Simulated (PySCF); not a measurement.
Gas-phase reaction: As4 + 6 H2 = 4 AsH3

Computed with PySCF and rigid-rotor harmonic-oscillator thermochemistry at 1 bar. † marks an energy on the PBE0/def2-TZVP geometry and frequencies; other levels use their own. CCSD(T) freezes the core. 6-31G* has spherical d functions here. All species are closed-shell singlets. As: all electrons, no relativistic terms. CCSD(T) isn't extrapolated to the basis-set limit; its ΔH°(298 K) is -8.5 kJ in def2-SVP and 78.2 kJ in def2-TZVPP. The harmonic model lacks anharmonicity and excited electronic states, which grow with temperature; levels with a mode under 35 cm⁻¹ are left out.

ΔH° and ΔS° at 298 K: CCSD(T)/def2-TZVPP† 78 kJ, -215 J/K; HF/6-31G* -95 kJ, -214 J/K; PBE/def2-TZVP† 107 kJ, -215 J/K; PBE0/def2-SVP† -1 kJ, -215 J/K.

Q: With the heat capacities included, give log10 K (1 bar) at 600, 800, 1000, 1800, 2000 K from CCSD(T)/def2-TZVPP†, HF/6-31G*, PBE/def2-TZVP†, PBE0/def2-SVP†.

A: 
```csv
T (K),CCSD(T)/def2-TZVPP†,HF/6-31G*,PBE/def2-TZVP†,PBE0/def2-SVP†
600,-18.9,-3.8,-21.4,-12.0
800,-17.7,-6.5,-19.7,-12.6
1000,-17.1,-8.2,-18.6,-13.0
1800,-15.8,-11.1,-16.7,-13.6
2000,-15.6,-11.5,-16.4,-13.6
```
